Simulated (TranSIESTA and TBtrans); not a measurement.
Run with TranSIESTA and TBtrans (open boundaries, self-consistent; PseudoDojo norm-conserving potentials, scalar-relativistic): PAO.BasisSize DZP, PAO.EnergyShift 0.15 eV, XC.Authors PBE, Mesh.Cutoff 200 Ry, ElectronicTemperature 300 K, TS.Voltage 0.0 eV, TBT.Elecs.Eta 0.001 eV, no spin polarisation.

System: Si chain with one bond stretched by 1.5 Å. Leads: straight Si chain, spacing 2.25 Å. Geometry: as built, not relaxed.

Predict: conductance at 300 K (G0 = 2e²/h); thermopower (μV/K); mean T from −0.5 to 0.5 eV.

conductance at 300 K (G0 = 2e²/h): 0.31; thermopower (μV/K): -2.4; mean T from −0.5 to 0.5 eV: 0.28. The straight chain is held at its spacing; free chains may zigzag or dimerise. No spin-polarised start was tried, so a magnetic state, if there is one, is missed.
